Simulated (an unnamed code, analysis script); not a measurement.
# Interlayer exchange in an Fe/Ru/Fe(111) trilayer

Do the two magnetic films of an Fe/Ru/Fe(111) trilayer couple parallel or antiparallel, and how does that change with the layers of Ru?

Program: the unnamed code. Level of theory: PBE, PAW set soft_1. Results are calculated unless marked as measured.

**1. The starting structure**

The cell holds 7 atoms: 6 Fe and 1 Ru. Its edges and angles: a = 2.678 Å, b = 2.678 Å, c = 24.671 Å, α = 90.0°, β = 90.0°, γ = 120.0°. Layers stacked with the in-plane spacing of Ru at its bulk volume, at distances that keep each element's bulk volume an atom, 13 Å of vacuum. Vacuum lies along c.

**2. The first member, parallel**

The two films are started parallel, and then antiparallel in the same cell and on the same mesh, so that the energies can be subtracted.

File input.yaml:

```yaml
crystal:
  lattice:
    - [2.677613, 0.0, 0.0]
    - [-1.338807, 2.318881, 0.0]
    - [0.0, 0.0, 24.670873]
  atoms:
    - { symbol: Fe, position: [0.0, 0.0, 0.263469], spin: 2.6 }
    - { symbol: Fe, position: [0.666667, 0.333333, 0.340358], spin: 2.6 }
    - { symbol: Fe, position: [0.333333, 0.666667, 0.417247], spin: 2.6 }
    - { symbol: Ru, position: [0.0, 0.0, 0.5] }
    - { symbol: Fe, position: [0.666667, 0.333333, 0.582753], spin: 2.6 }
    - { symbol: Fe, position: [0.333333, 0.666667, 0.659642], spin: 2.6 }
    - { symbol: Fe, position: [0.0, 0.0, 0.736531], spin: 2.6 }
magnetization:
  spin_polarized: true
kpoints:
  mp_grid: { grid: [25, 25, 1] }
hamiltonian:
  xc: pbe
  pseudopotentials: { kind: paw, paw: { folder: soft_1 } }
scf:
  occupations: { method: fermi_dirac, width: 0.05 }
  max_iter: 120
  convergence: { dr2_threshold: 1.0e-08 }
  lower_state_search: "off"
```

On the command line:

```bash
> dft run input.yaml --threads 2 --pin off --max-ram 5120MiB --backend cpu --events-out ev --progress --plain --runs-dir out
```

Numbers of over 12 decimals in the logs are rounded to 6 here.

What it wrote:

```text
Warning: the atoms were moved onto the symmetric positions of the space group found under crystal.symmetry.tolerance 1.0e-5 (fractional; no operation is sought that the atoms, as they stand in a round, miss by more than twice it, and no atom is moved by as much as it), and the run uses the moved positions. Before a round's move an operation carried an atom to 2.68e-6 Å from where it should land, the largest such dist [...]
Engine: dft, aarch64-unknown-linux-gnu
Pseudopotentials: kind: paw
Pseudopotential: Fe, paw, valence charge 16, recommended cutoff 420 eV (normal), soft_1/Fe.paw
Pseudopotential: Ru, paw, valence charge 16, recommended cutoff 420 eV (normal), soft_1/Ru.paw
Functional definition: PBE
  parameter kappa = 0.804
  parameter beta = 0.066725
  exchange = pbe_x(kappa = kappa, mu = beta*pi^2/3)
  correlation = pbe_c(beta = beta)
Crystal: 7 atoms, lattice volume = 153.183 Å³
Basis set: ecut = 420 eV, 3065 PW (Γ)
Bands: 77, of which v1, the nominal top of the filled ones, is band 56 counted from 1 (55 counted from 0)
Symmetry: 12 space group operations
Space group: P-3m1 (ITA 164), of the structure as read, at distance tolerance 5.4e-5 Å
Magnetic group: BNS 164.85 (UNI 1315), of the structure as read, at distance tolerance 5.4e-5 Å
k-points: 65 of 625
Non-local potential: Fe, projectors of the file, l = 0: 3, l = 1: 2, l = 2: 3, l = 3: 1
Non-local potential: Ru, projectors of the file, l = 0: 3, l = 1: 2, l = 2: 2, l = 3: 1
PAW form: soft (Blöchl's): semilocal exchange-correlation on the pseudo side does not see the compensation charge
PAW one-centre angular grid: Fe, 590 points (default); XC on 64 Gauss nodes
PAW one-centre angular grid: Ru, 590 points (default); XC on 64 Gauss nodes
Initial density: superposition of atomic densities (neutral atoms: chi_scale 0, normalization atom)
Starting moments: Σ|m| = 15.6 μB on 6 of 7 sites
Initial wavefunctions: pseudopotential atomic-orbital guess
Functional: x = pbe(κ = 0.804, μ = 0.219515), c = pbe(β = 0.066725)
SCF iter   1: F=—  HF=-32763.479411 eV  |F-HF|=—  |Δ(HF+E_count)|=         —  Δρ=9.04e-2 (↑6.03e-2 ↓9.04e-2)  dr2=1.13e2  dr2_m=2.04e0  M=13.227 μB ∫|m|=13.670 μB  β_m=0.30  ethr=3.10e-3  ⟨swp⟩=8.3  Hψ=44527  notcnv=0  defer=159
preconditioner: auto → LDOS  [metal: Δε(μ)=0.006 eV  Ē_g=6.962 eV  σ=0.050 eV  W_gap=0.03  n_scr=20 (ndim 8)  ℏωp=22.5 eV  f_vac=0.396  D(μ)=10.78/eV (n_scr^D=142)]
spin=Collinear: LDOS preconditioning applied to the charge; magnetization (m = ρ↑ − ρ↓) channel mixes plain (no charge-response kernel on spin).
[...]
SCF iter  15: F=—  HF=-32758.732462 eV  |F-HF|=—  |Δ(HF+E_count)|=   1.39e-5  Δρ=4.30e-5 (↑1.32e-5 ↓4.30e-5)  dr2=6.25e-6  dr2_m=6.02e-7  M=15.087 μB ∫|m|=15.730 μB  β_m=0.66  ethr=7.19e-9  ⟨swp⟩=2.4  Hψ=15142  notcnv=0  defer=794
SCF iter  16: F=—  HF=-32758.732462 eV  |F-HF|=—  |Δ(HF+E_count)|=   3.55e-7  Δρ=1.56e-5 (↑1.46e-5 ↓1.56e-5)  dr2=2.38e-6  dr2_m=1.22e-7  M=15.087 μB ∫|m|=15.730 μB  β_m=0.69  ethr=5.58e-9  ⟨swp⟩=1.4  Hψ=9409  notcnv=0  defer=794
SCF iter  17: F=—  HF=-32758.732463 eV  |F-HF|=—  |Δ(HF+E_count)|=   1.15e-7  Δρ=1.11e-5 (↑2.80e-6 ↓1.11e-5)  dr2=2.35e-7  dr2_m=4.34e-8  M=15.088 μB ∫|m|=15.731 μB  β_m=0.72  ethr=2.13e-9  ⟨swp⟩=1.6  Hψ=10354  notcnv=0  defer=794
SCF iter  18: F=—  HF=-32758.732463 eV  |F-HF|=—  |Δ(HF+E_count)|=   1.35e-8  Δρ=3.16e-6 (↑1.30e-6 ↓3.16e-6)  dr2=3.45e-8  dr2_m=4.09e-9  M=15.088 μB ∫|m|=15.731 μB  β_m=0.79  ethr=2.10e-10  ⟨swp⟩=2.0  Hψ=13504  notcnv=0  defer=794
SCF iter  19: F=—  HF=-32758.732463 eV  |F-HF|=—  |Δ(HF+E_count)|=   2.72e-9  Δρ=2.37e-6 (↑2.37e-6 ↓1.34e-6)  dr2=1.37e-8  dr2_m=9.01e-10  M=15.088 μB ∫|m|=15.731 μB  β_m=0.59  ethr=8.93e-12  ⟨swp⟩=3.8  Hψ=23291  notcnv=0
iter 20 met the thresholds in force, and the SCF goes on: an eigenvalue changes by 0.28 meV, over its tolerance of 0.16 meV (output.eigenvalues, Limitations)
SCF iter  20: F=-32758.732463 eV  HF=-32758.732463 eV  |F-HF|=2.14e-9  |Δ(HF+E_count)|=   3.10e-9  Δρ=1.14e-6 (↑2.82e-7 ↓1.14e-6)  dr2=2.58e-9  dr2_m=6.18e-10  M=15.088 μB ∫|m|=15.731 μB  β_m=0.66  ethr=8.93e-12  ⟨swp⟩=3.0  Hψ=20354  notcnv=0
SCF iter  21: F=-32758.732463 eV  HF=-32758.732463 eV  |F-HF|=9.09e-11  |Δ(HF+E_count)|=  1.71e-10  Δρ=4.24e-7 (↑1.13e-7 ↓4.24e-7)  dr2=3.36e-10  dr2_m=6.70e-11  M=15.088 μB ∫|m|=15.731 μB  ethr=2.30e-12  ⟨swp⟩=1.0  Hψ=22845  notcnv=0
SCF 1 converged in 21 iterations: F = -32758.732463 eV  dr2 = 3.36e-10
[...]
SCF converged after 21 iterations
an eigenvalue changed by more than its tolerance at an iteration that met the thresholds in force, so the SCF went on 1 time: the last check found none over its tolerance
Magnetization: 15.0877 μB (63.5438 up, 48.4562 down)
Absolute magnetization: 15.7459 μB (∫|ρ↑−ρ↓|, with the PAW one-centre terms)
Spin contamination: 0.3878 ħ² per cell (⟨S²⟩ above its minimum at these occupations)
Per-site moments (μB) at R_I (Å): [(2.766981, 1.009418), (2.519621, 1.009418), (2.224573, 1.009418), (-0.015777, 1.056351), (2.224573, 1.009418), (2.519621, 1.009418), (2.766981, 1.009418)]
Free energy (F): -32758.732463 eV
Harris-Foulkes:  -32758.732463 eV  (|F-HF|=9.09e-11)
Internal energy: -32758.658716 eV  (E = F + TS)
E sigma→0 (E₀):  -32758.695589 eV
Entropy (-TS):   -0.073747 eV (-10.535 meV/atom)
Fermi energy:    8.405977 eV
--- Per-component energies (eV) ---
  E_band       = -2543.716321
  E_kinetic    = 2435.528951
  E_local      = -165399.248934  (includes V_loc(G=0)·N_el)
  E_nonlocal   = 2160.331164
  E_hartree    = 80783.897053
  E_xc         = -828.688355
  E_vxc        = -1060.673353  (∫ρ·V_xc dr)
  E_paw        = -11799.387985  (= ΣΔE_a)
  E_vpaw       = -2247.441899  (= ΣTr[D̂ρ^β])
  E_aug_tail   = -0.005106  (compensation charges beyond the density's cutoff)
  E_ewald      = 59888.914496
  E_smearing   = -0.073747  (= −TS)
  E_closure    = -0.000000  (closes the sum)
  Σ components = -32758.732463   (vs F -32758.732463, Δ=0.00e0)
```

Elapsed: 84 s, on 2 threads of Arm Neoverse V2, shared host; peak memory 1.1 GiB; 2.8 min of CPU time.

Reading the cycles: dr2 is the Hartree energy of the density residual (eV), the measure of convergence; HF is the Harris–Foulkes estimate of the energy, which meets the free energy F at convergence.

**3. The first member, antiparallel**

input.yaml, the sections that differ from step 2:

```yaml
crystal:
  lattice:
    - [2.677613, 0.0, 0.0]
    - [-1.338807, 2.318881, 0.0]
    - [0.0, 0.0, 24.670873]
  atoms:
    - { symbol: Fe, position: [0.0, 0.0, 0.263469], spin: 2.6 }
    - { symbol: Fe, position: [0.666667, 0.333333, 0.340358], spin: 2.6 }
    - { symbol: Fe, position: [0.333333, 0.666667, 0.417247], spin: 2.6 }
    - { symbol: Ru, position: [0.0, 0.0, 0.5] }
    - { symbol: Fe, position: [0.666667, 0.333333, 0.582753], spin: -2.6 }
    - { symbol: Fe, position: [0.333333, 0.666667, 0.659642], spin: -2.6 }
    - { symbol: Fe, position: [0.0, 0.0, 0.736531], spin: -2.6 }
# magnetization, kpoints, hamiltonian, scf: as in step 2
```

What it wrote:

```text
[...]
Crystal: 7 atoms, lattice volume = 153.183 Å³
Basis set: ecut = 420 eV, 3065 PW (Γ)
Bands: 77, of which v1, the nominal top of the filled ones, is band 56 counted from 1 (55 counted from 0)
Symmetry: 6 space group operations
[...]
k-points: 65 of 625 (time reversal used)
[...]
Starting moments: Σ|m| = 15.6 μB on 6 of 7 sites
[...]
Per-site moments (μB) at R_I (Å): [(2.784722, 1.009418), (2.543740, 1.009418), (2.379831, 1.009418), (8.067462547296296e-7, 1.056351), (-2.379834, 1.009418), (-2.543737, 1.009418), (-2.784715, 1.009418)]
Free energy (F): -32758.784840 eV
[...]
Internal energy: -32758.706511 eV  (E = F + TS)
E sigma→0 (E₀):  -32758.745675 eV
Entropy (-TS):   -0.078329 eV (-11.190 meV/atom)
Fermi energy:    8.398866 eV
[...]
[key lines of the parts left out:]
SCF converged after 30 iterations
Magnetization: 0.0000 μB (56.0000 up, 56.0000 down)
```

The job ended after 3.6 min (2 threads; peak memory 1.2 GiB).

The energy lies 52.4 meV below that of the step before.

**4. The series**

The other members add atomic layers on the same lattice, unrelaxed. With E = −J A m₁·m₂ for unit vectors and the area A = 6.209 Å², J = (E_antiparallel − E_parallel)/2A, and 1 meV/Å² is 16.02 mJ/m²; J > 0 favours parallel films.

```csv
layers of Ru,stack,E_AP − E_P (meV),J (mJ/m²),the same difference at zero smearing (meV),"net moment, parallel (μB)"
1,Fe3/Ru1/Fe3,-52.38,-67.6,-50.09,15.09
2,Fe3/Ru2/Fe3,27.64,35.7,25.10,15.16
3,Fe3/Ru3/Fe3,17.27,22.3,24.10,15.24
4,Fe3/Ru4/Fe3,-15.18,-19.6,-18.20,15.17
5,Fe3/Ru5/Fe3,-4.07,-5.26,-5.69,15.26
```

Energies are free energies at a smearing of 0.05 eV; the fifth column extrapolates them to zero smearing.

**5. Results**

```json
{
  "J of Fe3/Ru1/Fe3": "-67.6 mJ/m²",
  "J of Fe3/Ru2/Fe3": "35.7 mJ/m²",
  "J of Fe3/Ru3/Fe3": "22.3 mJ/m²",
  "antiparallel at": "1, 4 and 5 spacer layers"
}
```

**Reading.** The films couple antiparallel at 1, 4 and 5 layers of Ru. The strongest coupling, -67.6 mJ/m², stands at 1. The sign changes 2 times among the points over 1 meV in both columns; no second mesh tests them. All points stand on one mesh and one smearing. Roughness, intermixing and temperature make measured couplings usually far weaker. Only collinear alignments in a 1×1 cell were run, without spin–orbit coupling. At 1 the films' own moments differ by over 0.15 μB between the alignments, so there the difference is no coupling of rigid moments. All layers keep the spacer's lattice and an ABC stacking, also for metals that are hcp or bcc in bulk. The atoms were not relaxed. In doubt: the program's search for lower states was switched off, so that the typed alignment is kept; lower states may exist.

[Logs and program files are shortened in this print: banners, set-up blocks, solver, clock and traceback lines can be left out without a mark of their own.]

[Logs are printed without paths, hosts, clocks, repeated set-up lines and the standing remarks that a program may print on its own settings, such as how far it seeks lower states.]

[Hosts, paths, dates, database ids (printed as entryN), source tags and the programs' standing remarks are cut or masked in the printed files.]
